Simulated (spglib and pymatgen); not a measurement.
Sc$_{3}$RhC$_{4}$ structure problem

```cif
data_C8Rh2Sc6
_chemical_formula_sum 'Sc6 Rh2 C8'
_space_group_name_H-M_alt 'Immm'
_space_group_IT_number 71
_space_group_name_Hall '-I 2 2'
_cell_length_a 3.40673
_cell_length_b 4.47169
_cell_length_c 12.23441
_cell_angle_alpha 90.000
_cell_angle_beta 90.000
_cell_angle_gamma 90.000
loop_
_atom_site_label
_atom_site_type_symbol
_atom_site_symmetry_multiplicity
_atom_site_Wyckoff_symbol
_atom_site_fract_x
_atom_site_fract_y
_atom_site_fract_z
_atom_site_occupancy
Sc1 Sc 2 c 0.00000 0.00000 0.50000 1
Sc2 Sc 4 j 0.50000 0.00000 0.18901 1
Rh1 Rh 2 a 0.00000 0.00000 0.00000 1
C1 C 8 l 0.00000 0.33906 0.12851 1
```

Q: Which lines does a powder of this crystal give with Cu Kα radiation (λ = 1.54184 Å)?

A: Simulated powder pattern, Cu Kα, λ = 1.54184 Å (kinematic, ideal powder, no thermal factors, no anomalous dispersion; the 30 strongest lines at most, above 1 %, up to 2θ = 90°):

```csv
2θ (°),d (Å),I/Imax (%),hkl
14.48,6.117,36,(002)
21.15,4.200,25,(011)
27.17,3.282,8.2,(101)
29.20,3.059,12,(004)
34.30,2.615,15,(103)
36.26,2.478,100,(112)
40.34,2.236,19,(020)
42.10,2.147,17,(015)
43.07,2.100,5.0,(022)
44.43,2.039,14,(006)
44.68,2.028,32,(114)
50.57,1.805,11,(024)
53.82,1.703,12,(200)
53.96,1.699,15,(123)
56.48,1.629,4.5,(116)
58.47,1.578,3.5,(211)
59.44,1.555,4.0,(107)
61.55,1.507,8.9,(026)
62.40,1.488,2.9,(204)
62.80,1.480,2.8,(031)
69.36,1.355,7.0,(220)
70.59,1.334,6.6,(215)
70.68,1.333,12,(132)
70.74,1.332,13,(118)
72.27,1.307,5.6,(206)
76.38,1.247,2.9,(134)
76.97,1.239,5.9,(224)
78.12,1.223,2.2,(0 0 10)
86.18,1.129,6.7,(226)
87.28,1.117,2.3,(231)
```

Structure: Materials Project mp-1078784, relaxed with DFT. By spglib and pymatgen, symprec 0.01 Å.
